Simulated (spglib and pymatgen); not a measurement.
```cif
data_Al4F24Li12
_chemical_formula_sum 'Li12 Al4 F24'
_space_group_name_H-M_alt 'Pna21'
_space_group_IT_number 33
_space_group_name_Hall 'P 2c -2n'
_cell_length_a 9.39961
_cell_length_b 8.15156
_cell_length_c 4.83263
_cell_angle_alpha 90.000
_cell_angle_beta 90.000
_cell_angle_gamma 90.000
loop_
_atom_site_label
_atom_site_type_symbol
_atom_site_symmetry_multiplicity
_atom_site_Wyckoff_symbol
_atom_site_fract_x
_atom_site_fract_y
_atom_site_fract_z
_atom_site_occupancy
Li1 Li 4 a 0.12550 0.85250 0.49130 1
Li2 Li 4 a 0.10620 0.45480 0.00550 1
Li3 Li 4 a 0.14480 0.04760 0.99730 1
Al1 Al 4 a 0.12800 0.24030 0.50010 1
F1 F 4 a 0.23700 0.23250 0.80540 1
F2 F 4 a 0.22480 0.06540 0.35970 1
F3 F 4 a 0.02330 0.24370 0.18820 1
F4 F 4 a 0.02810 0.40390 0.65050 1
F5 F 4 a 0.24630 0.38240 0.32490 1
F6 F 4 a 0.01130 0.09020 0.67000 1
```

Q: With the formal charges Li +1, Al +3, F -1, give the electrostatic site potentials and the Ewald energy per formula unit.

A: Ewald energy -108.51 eV per Li3AlF6 (-10470 kJ/mol). Potentials: Li (4a at 0.125, 0.853, 0.491) -13.41 V, Li (4a at 0.106, 0.455, 0.005) -13.50 V, Li (4a at 0.145, 0.048, 0.997) -12.97 V, Al (4a) -31.70 V, F (4a at 0.237, 0.232, 0.805) 13.70 V, F (4a at 0.225, 0.065, 0.360) 13.79 V, F (4a at 0.023, 0.244, 0.188) 13.69 V, F (4a at 0.028, 0.404, 0.650) 13.37 V, F (4a at 0.246, 0.382, 0.325) 13.69 V, F (4a at 0.011, 0.090, 0.670) 13.81 V (zero of potential: the cell average). This is the point-charge term alone, without repulsion, polarisation or covalency.

Coordinates from mp-556020 of the Materials Project (computed, not measured). Worked out with spglib and pymatgen to 0.01 Å.
